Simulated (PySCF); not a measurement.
Gas-phase reaction: 2 SnH₂ + 4 Cl ⇌ SnCl₄ + SnH₄

Computed with PySCF (xtb for GFN2) and rigid-rotor harmonic-oscillator thermochemistry at 1 bar. † marks an energy on the PBE0/def2-TZVP geometry and frequencies; other levels use their own. Open shells (unrestricted): Cl (multiplicity 2); the rest are closed-shell singlets. GFN2 has no spin-polarisation term. Spin-orbit splitting is ignored; it lowers the true energy and changes the entropy of Cl. B3LYP is the form with VWN-RPA correlation. Sn: scalar-relativistic def2 core potential, no spin-orbit coupling. SnH₂: computed as isolated molecules; such fragments, hydroxides, amides, oligomers or adducts are transient or little studied in the gas.

| level | ΔH°(298 K), kJ |
|---|---|
| B3LYP/def2-TZVP† | -1209 |
| GFN2-xTB | ? |
| HF/def2-TZVP† | -983 |
| M06-2X/def2-TZVP† | ? |
| PBE/def2-SVP | -1300 |
| PBE/def2-TZVP† | -1306 |
| PBE0/def2-QZVP† | -1305 |
| PBE0/def2-TZVP | ? |
| r2SCAN/def2-TZVP† | -1335 |
| LDA/def2-TZVP† | -1522 |
| ωB97M-V/def2-TZVP† | ? |

### Question
Some entries are withheld; supply them.

### Answer

- GFN2-xTB, ΔH°(298 K), kJ: -1026
- M06-2X/def2-TZVP†, ΔH°(298 K), kJ: -1342
- PBE0/def2-TZVP, ΔH°(298 K), kJ: -1302
- ωB97M-V/def2-TZVP†, ΔH°(298 K), kJ: -1320
